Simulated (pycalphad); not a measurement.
# Phase fractions of V-8.812Zr (wt.%)

All values are pycalphad results on the COST 507 light-alloy database (1999) (1 atm), not direct measurements. The data set is of 1999 and partly superseded. Phase fractions are per mole of atoms. Kinetics are ignored, which matters at the lower temperatures.

```json
[
 {"T (K)": "2120", "liquid": "1.000", "bcc": "-", "V2ZR": "-"},
 {"T (K)": "2040", "liquid": "0.285", "bcc": "0.715", "V2ZR": "-"},
 {"T (K)": "1960", "liquid": "…", "bcc": "…", "V2ZR": "-"},
 {"T (K)": "1880", "liquid": "0.056", "bcc": "0.944", "V2ZR": "-"},
 {"T (K)": "1800", "liquid": "0.031", "bcc": "0.969", "V2ZR": "-"},
 {"T (K)": "1720", "liquid": "0.019", "bcc": "0.981", "V2ZR": "-"},
 {"T (K)": "1640", "liquid": "0.014", "bcc": "0.986", "V2ZR": "-"},
 {"T (K)": "1560", "liquid": "0.012", "bcc": "0.988", "V2ZR": "-"},
 {"T (K)": "1480", "liquid": "-", "bcc": "0.954", "V2ZR": "0.046"},
 {"T (K)": "1400", "liquid": "-", "bcc": "0.929", "V2ZR": "0.071"},
 {"T (K)": "1320", "liquid": "-", "bcc": "0.909", "V2ZR": "0.091"},
 {"T (K)": "1240", "liquid": "-", "bcc": "…", "V2ZR": "…"},
 {"T (K)": "1160", "liquid": "-", "bcc": "0.881", "V2ZR": "0.119"},
 {"T (K)": "1080", "liquid": "-", "bcc": "0.871", "V2ZR": "0.129"},
 {"T (K)": "1000", "liquid": "-", "bcc": "0.863", "V2ZR": "0.137"},
 {"T (K)": "920", "liquid": "-", "bcc": "0.857", "V2ZR": "0.143"},
 {"T (K)": "840", "liquid": "-", "bcc": "0.853", "V2ZR": "0.147"},
 {"T (K)": "760", "liquid": "-", "bcc": "0.850", "V2ZR": "0.150"},
 {"T (K)": "680", "liquid": "-", "bcc": "0.848", "V2ZR": "0.152"},
 {"T (K)": "600", "liquid": "-", "bcc": "0.847", "V2ZR": "0.153"},
 {"T (K)": "520", "liquid": "-", "bcc": "0.847", "V2ZR": "0.153"}
]
```

Task: Complete the blanks.

Result: 
- 1960, liquid: 0.116
- 1960, bcc: 0.884
- 1240, bcc: 0.893
- 1240, V2ZR: 0.107

Database names, with the compositions (at.%) that they take in these runs: V2ZR: V 67 Zr 33.
